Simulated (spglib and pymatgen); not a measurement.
LiYMo3O8 structure problem

Space group P3m1 (No. 156); a = 6.2816 Å, b = 6.2816 Å, c = 4.9627 Å, α = 90.00°, β = 90.00°, γ = 120.00°

```
atom  site  symmetry       x       y       z
----  ----  --------  ------  ------  ------
Li      1a       3m.  0.0000  0.0000  0.6837
Y       1c       3m.  0.6667  0.3333  0.7480
Mo      3d       .m.  0.1694  0.3387  0.2476
O       1a       3m.  0.0000  0.0000  0.0406
O       3d       .m.  0.0080  0.5040  0.0417
O       1b       3m.  0.3333  0.6667  0.4647
O       3d       .m.  0.3051  0.1525  0.4824
```

Compute the powder pattern for neutron radiation (λ = 1.5401 Å).

Simulated powder pattern, neutron, λ = 1.5401 Å (kinematic, ideal powder, no thermal factors, coherent scattering alone; the 30 strongest lines at most, above 1 %, up to 2θ = 90°):

```json
[
 {"2θ (°)": "17.85", "d (Å)": "4.963", "I/Imax (%)": "23", "hkl": "(0001)"},
 {"2θ (°)": "24.25", "d (Å)": "3.666", "I/Imax (%)": "36", "hkl": "(1 0 -1 1)+(0 1 -1 1)"},
 {"2θ (°)": "32.89", "d (Å)": "2.720", "I/Imax (%)": "1.4", "hkl": "(2 0 -2 0)"},
 {"2θ (°)": "33.73", "d (Å)": "2.654", "I/Imax (%)": "11", "hkl": "(1 1 -2 1)"},
 {"2θ (°)": "36.16", "d (Å)": "2.481", "I/Imax (%)": "3.0", "hkl": "(0002)"},
 {"2θ (°)": "37.67", "d (Å)": "2.385", "I/Imax (%)": "100", "hkl": "(0 2 -2 1)+(2 0 -2 1)"},
 {"2θ (°)": "39.89", "d (Å)": "2.258", "I/Imax (%)": "1.3", "hkl": "(1 0 -1 2)+(0 1 -1 2)"},
 {"2θ (°)": "43.99", "d (Å)": "2.056", "I/Imax (%)": "2.1", "hkl": "(2 1 -3 0)"},
 {"2θ (°)": "47.83", "d (Å)": "1.900", "I/Imax (%)": "20", "hkl": "(1 2 -3 1)+(2 1 -3 1)"},
 {"2θ (°)": "49.68", "d (Å)": "1.833", "I/Imax (%)": "100", "hkl": "(0 2 -2 2)+(2 0 -2 2)"},
 {"2θ (°)": "53.76", "d (Å)": "1.703", "I/Imax (%)": "7.0", "hkl": "(0 3 -3 1)+(3 0 -3 1)"},
 {"2θ (°)": "55.49", "d (Å)": "1.654", "I/Imax (%)": "1.1", "hkl": "(0003)"},
 {"2θ (°)": "58.23", "d (Å)": "1.583", "I/Imax (%)": "5.5", "hkl": "(0 1 -1 3)+(1 0 -1 3)"},
 {"2θ (°)": "58.73", "d (Å)": "1.570", "I/Imax (%)": "72", "hkl": "(2 2 -4 0)"},
 {"2θ (°)": "61.90", "d (Å)": "1.497", "I/Imax (%)": "14", "hkl": "(2 2 -4 1)"},
 {"2θ (°)": "63.49", "d (Å)": "1.464", "I/Imax (%)": "6.3", "hkl": "(1 1 -2 3)"},
 {"2θ (°)": "64.48", "d (Å)": "1.444", "I/Imax (%)": "13", "hkl": "(3 1 -4 1)+(1 3 -4 1)"},
 {"2θ (°)": "66.03", "d (Å)": "1.413", "I/Imax (%)": "38", "hkl": "(2 0 -2 3)+(0 2 -2 3)"},
 {"2θ (°)": "70.94", "d (Å)": "1.327", "I/Imax (%)": "5.0", "hkl": "(2 2 -4 2)"},
 {"2θ (°)": "71.90", "d (Å)": "1.312", "I/Imax (%)": "33", "hkl": "(4 0 -4 1)+(0 4 -4 1)"},
 {"2θ (°)": "73.38", "d (Å)": "1.289", "I/Imax (%)": "11", "hkl": "(1 2 -3 3)+(2 1 -3 3)"},
 {"2θ (°)": "76.73", "d (Å)": "1.241", "I/Imax (%)": "12", "hkl": "(0004)"},
 {"2θ (°)": "78.12", "d (Å)": "1.222", "I/Imax (%)": "5.6", "hkl": "(3 0 -3 3)+(0 3 -3 3)"},
 {"2θ (°)": "79.02", "d (Å)": "1.210", "I/Imax (%)": "13", "hkl": "(3 2 -5 1)+(2 3 -5 1)"},
 {"2θ (°)": "80.43", "d (Å)": "1.193", "I/Imax (%)": "48", "hkl": "(4 0 -4 2)+(0 4 -4 2)"},
 {"2θ (°)": "83.67", "d (Å)": "1.155", "I/Imax (%)": "7.2", "hkl": "(4 1 -5 1)+(1 4 -5 1)"},
 {"2θ (°)": "85.08", "d (Å)": "1.139", "I/Imax (%)": "3.2", "hkl": "(2 2 -4 3)"},
 {"2θ (°)": "86.03", "d (Å)": "1.129", "I/Imax (%)": "19", "hkl": "(2 0 -2 4)+(0 2 -2 4)"},
 {"2θ (°)": "87.37", "d (Å)": "1.115", "I/Imax (%)": "4.8", "hkl": "(2 3 -5 2)+(3 2 -5 2)"},
 {"2θ (°)": "87.38", "d (Å)": "1.115", "I/Imax (%)": "6.2", "hkl": "(3 1 -4 3)+(1 3 -4 3)"}
]
```

Coordinates from mp-19431 of the Materials Project (computed, not measured). (spglib and pymatgen; tolerance 0.01 Å.)
